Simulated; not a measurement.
# KSrBiWO6 (F-43m): how G0W0 depends on its starting point

One-shot GW is not self-consistent; how far does the start matter for KSrBiWO6 (F-43m)?

Calculated with an electronic-structure code; G0W0 on several functionals, plane waves, PAW.

Most raw output is cut from this account.

In doubt: masses and optical values from hybrid runs of this build are listed as unsure, which bears on the screening that GW takes from such a start.

## Step 1: Starting point

The structure is cubic, space group F-43m (No. 216). The conventional cell has a = 8.545 Å, b = 8.545 Å, c = 8.545 Å, α = 90.00°, β = 90.00°, γ = 90.00°. K has 12 O at 3.03 Å nearest. Nearest to Sr lie 12 O at 3.03 Å. Nearest to Bi lie 6 O at 2.34 Å. W has 6 O at 1.94 Å nearest. Nearest to O lie 1 W at 1.94 Å and 1 Bi at 2.34 Å and 2 K at 3.03 Å and 2 Sr at 3.03 Å. Farther neighbours and most contacts between anions are not listed.

The cell is the Materials Project's (PBE, PBE+U or r2SCAN) relaxed one; the ions were relaxed with PBE or PBE+U in the database cell. Spin-orbit coupling is left out unless a step names it.

## Step 2: G0W0 on PBE

G0W0 replaces the xc potential by the self-energy, built once from these orbitals. Only a window of levels is corrected, while the sums run over the empty bands that the input names. This step takes PAW set soft_1 files.

This step: G0W0 on PBE, plane waves, PAW; PAW set soft_1.

The input, input.yaml:

```yaml
crystal:
  lattice:
    - [0.0, 4.27241772, 4.27241772]
    - [4.27241772, 0.0, 4.27241772]
    - [4.27241772, 4.27241772, 0.0]
  atoms:
    - { symbol: K, position: [0.25, 0.25, 0.25] }
    - { symbol: Sr, position: [0.75, 0.75, 0.75] }
    - { symbol: Bi, position: [0.0, 0.0, 0.0] }
    - { symbol: W, position: [0.5, 0.5, 0.5] }
    - { symbol: O, position: [0.7264775472, 0.2735224528, 0.2735224528] }
    - { symbol: O, position: [0.2735224528, 0.7264775472, 0.7264775472] }
    - { symbol: O, position: [0.7264775472, 0.7264775472, 0.2735224528] }
    - { symbol: O, position: [0.2735224528, 0.2735224528, 0.7264775472] }
    - { symbol: O, position: [0.2735224528, 0.7264775472, 0.2735224528] }
    - { symbol: O, position: [0.7264775472, 0.2735224528, 0.7264775472] }
kpoints:
  mp_grid: { grid: [4, 4, 4] }
hamiltonian:
  xc: pbe
  pseudopotentials: { kind: paw, paw: { folder: soft_1 } }
scf:
  occupations: { method: fixed }
gw:
  n_empty_bands: 855
  ecut_chi: 180.0
  qp_bands: [v3, c3]
  qp_kpoints: band_edges
  screening: { model: contour_deformation }
```

Command:

```
$ dft run input.yaml --threads 2 --pin off --max-ram 92160MiB --backend cuda --events-out ev --progress --plain --runs-dir out --devices 1 --max-vram 13GiB
```

Wall time 47 s (1 × NVIDIA H100 80GB HBM3 (shared by 6 runs) with 2 threads of AMD EPYC 7R13 (Zen 3), shared host); peak memory 2.8 GiB.

Numbers from this step:

```yaml
bands_summed: 897
rpa_eps_infinity_on_this_mesh_eigenvalues: 5.422, 5.422, 5.422
plane_waves_in_the_screening_matrix: 869
q_points_in_the_mesh: 64
g0w0_gap_on_the_mesh: 2.935 eV
k_of_the_valence_top: 0, 0, -0.5
k_of_the_conduction_bottom: 0, 0, -0.5
starting_gap_on_the_mesh: 1.987 eV
z_at_the_valence_top: 0.7517
z_at_the_conduction_bottom: 0.7760
least_direct_g0w0_gap_on_the_computed_points: 2.935 eV
```

The gap on the mesh goes from 1.99 eV to 2.94 eV, a correction of +0.95 eV. Between the two edge states, bare exchange in place of the xc potential would open the gap by 7.84 eV, and correlation takes back 6.89 eV.

## Step 3: G0W0 on r2SCAN

The same correction from a different start measures what one shot leaves open.

This step: G0W0 on r2SCAN, plane waves, PAW; PAW set soft_1.

Edit input.yaml of step 2 so:

```diff
@@ -19,3 +19,3 @@
 hamiltonian:
-  xc: pbe
+  xc: r2scan
   pseudopotentials: { kind: paw, paw: { folder: soft_1 } }
```

Run time: 44 s. Hardware: 1 × NVIDIA H100 80GB HBM3 (shared by 6 runs) with 2 threads; peak memory 3.2 GiB.

This step gave:

- bands summed: 897
- RPA ε∞ on this mesh (eigenvalues): 4.844, 4.844, 4.844
- plane waves in the screening matrix: 869
- q-points in the mesh: 64
- G0W0 gap on the mesh: 3.112 eV
- k of the valence top: 0, 0, -0.5
- k of the conduction bottom: 0, 0, -0.5
- starting gap on the mesh: 2.244 eV
- Z at the valence top: 0.7655
- Z at the conduction bottom: 0.7841
- least direct G0W0 gap on the computed points: 3.112 eV

Against the run with 4×4×4 mesh, 855 empty bands, screening to 180 eV, PAW set soft_1 files on PBE, the gap moves by +0.18 eV, while the start moved by +0.26 eV.

## Step 4: G0W0 on HSE06

This step: G0W0 on HSE06, plane waves, PAW; PAW set soft_1.

Edit input.yaml of step 3 so:

```diff
@@ -19,3 +19,3 @@
 hamiltonian:
-  xc: r2scan
+  xc: hse06
   pseudopotentials: { kind: paw, paw: { folder: soft_1 } }
```

Wall time 2 min (1 × NVIDIA H100 80GB HBM3 (shared by 6 runs) with 2 threads); peak memory 3.1 GiB; 2.6 min of CPU time.

This step gave:

```yaml
bands_summed: 897
rpa_eps_infinity_on_this_mesh_eigenvalues: 4.190, 4.190, 4.190
plane_waves_in_the_screening_matrix: 869
g0w0_gap_on_the_mesh: 3.371 eV
k_of_the_valence_top: 0, 0, -0.5
k_of_the_conduction_bottom: 0, 0, -0.5
starting_gap_on_the_mesh: 2.964 eV
least_direct_g0w0_gap_on_the_computed_points: 3.371 eV
```

Against the run with 4×4×4 mesh, 855 empty bands, screening to 180 eV, PAW set soft_1 files on r2SCAN, the gap moves by +0.26 eV, while the start moved by +0.72 eV.

## Step 5: The starts together

All on the 4×4×4 mesh with 855 empty bands and screening to 180 eV. Times are wall times on 1 × NVIDIA H100 80GB HBM3 (shared by 6 runs) with 2 threads of AMD EPYC 7R13 (Zen 3), shared host, good to a factor of about two.

| start | starting gap (eV) | shift (eV) | G0W0 gap (eV) | RPA ε∞ (harmonic mean) | Z (valence, conduction) | time |
| --- | --- | --- | --- | --- | --- | --- |
| PBE | 1.99 | +0.95 | 2.94 | 5.42 | 0.75, 0.78 | 47 s |
| r2SCAN | 2.24 | +0.87 | 3.11 | 4.84 | 0.77, 0.78 | 44 s |
| HSE06 | 2.96 | +0.41 | 3.37 | 4.19 | 0.79, 0.81 | 2 min |

How the two edges are built up, in eV (the quasiparticle level is the starting level plus Σx plus Σc less Vxc):

| run | edge | start | Σx | Σc | Vxc | Z | QP |
| --- | --- | --- | --- | --- | --- | --- | --- |
| PBE | valence top | 8.55 | -25.44 | 2.68 | -22.33 | 0.75 | 8.11 |
| PBE | conduction bottom | 10.54 | -13.57 | -4.22 | -18.29 | 0.78 | 11.04 |
| r2SCAN | valence top | 8.31 | -25.44 | 2.54 | -22.61 | 0.77 | 8.03 |
| r2SCAN | conduction bottom | 10.55 | -13.78 | -4.28 | -18.65 | 0.78 | 11.14 |
| HSE06 | valence top | 7.85 | -25.35 | 2.33 | -22.97 | 0.79 | 7.79 |
| HSE06 | conduction bottom | 10.81 | -13.10 | -4.13 | -17.59 | 0.81 | 11.16 |

For a hybrid start, Vxc holds its share of exact exchange.

## Step 6: What came out

* G0W0@PBE: 2.94 eV (start 1.99 eV)
* G0W0@r2SCAN: 3.11 eV (start 2.24 eV)
* G0W0@HSE06: 3.37 eV (start 2.96 eV)
* known limits: not at the basis limit; no spin-orbit coupling

**Reading.** The starting gaps span 0.98 eV and the G0W0 gaps 0.44 eV. Between PBE and HSE06, 0.44 eV of the 0.98 eV survives, 45 %. HSE06 screens less than PBE (ε∞ 4.19 against 5.42). Of the 0.44 eV by which its G0W0 gap is higher, the correlation part gives +0.44 eV, and exchange with the one-particle terms, which follow the orbitals, +0.0003 eV. The smallest correction, +0.41 eV, is on HSE06, the start nearest to reproducing itself. Bands and cutoff are finite, so the gap is not at the basis limit. The miss can reach some tenths of an eV and take either sign; the mesh is an error of its own. Where an edge is built on 6p states of lead, bismuth or thallium, scalar-relativistic gaps usually stand too wide, by a few tenths to over one eV. The many-body steps are scalar-relativistic: spin-orbit coupling is not in them.

[Paths, hosts, dates, memory and timing lines, banners, echoed tables and standing remarks are left out of the program output.]

[Logs are printed without paths, hosts, clocks, repeated set-up lines and the standing remarks that a program may print on its own settings, such as how far it seeks lower states.]

[Runs of the session that timed out or met a known fault of the program may be left out.]

[Cells called generated may have been cut or substituted from an entry of the Crystallography Open Database or the Materials Project.]

[Hosts, paths, dates, database ids (printed as entryN), source tags and the programs' standing remarks are cut or masked in the printed files.]
